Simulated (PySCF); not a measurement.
Gas-phase reaction: 3 SiH2Cl2 → SiCl2 + 2 SiH3 + 4 Cl

Method: PySCF energies plus ideal-gas RRHO corrections (1 bar). Table values come from the NASA 1993 polynomials. After a fit of one offset per element over all species, the range-separated, M06-2X, PBE0/def2-QZVP and CCSD(T)/def2-TZVPP enthalpies, where run, lie to one side of the table for SiH3 (-20 kJ/mol): a fault of the table's entry, another state or a shared error of the levels is possible; this was not checked at source. † marks an energy on the PBE0/def2-TZVP geometry and frequencies. MP2 and CCSD(T) freeze the core. Open shells (unrestricted): SiH3 (multiplicity 2), Cl (multiplicity 2); the rest are closed-shell singlets. Spin-orbit splitting is ignored; it lowers the true energy and changes the entropy of Cl. B3LYP is the form with VWN-RPA correlation. MP2 isn't extrapolated to the basis-set limit. CCSD(T) isn't extrapolated to the basis-set limit. The table's entry may be an old estimate for SiH2Cl2, SiCl2, SiH3 (not checked at source).

| level | ΔH°(298 K), kJ |
|---|---|
| table | 1696.8 |
| B3LYP/def2-TZVP† | ? |
| CCSD(T)/def2-SVP† | ? |
| CCSD(T)/def2-TZVPP† | 1603.0 |
| MP2/def2-SVP† | 1559.3 |
| PBE0/def2-SVP† | 1592.9 |
| LDA/def2-TZVP† | ? |
| ωB97M-V/def2-TZVP† | 1675.7 |
| ωB97X-V/def2-TZVP† | ? |

Task: Fill in the missing entries.

Result: 
- B3LYP/def2-TZVP†, ΔH°(298 K), kJ: 1560.8
- CCSD(T)/def2-SVP†, ΔH°(298 K), kJ: 1482.6
- LDA/def2-TZVP†, ΔH°(298 K), kJ: 1860.2
- ωB97X-V/def2-TZVP†, ΔH°(298 K), kJ: 1678.2
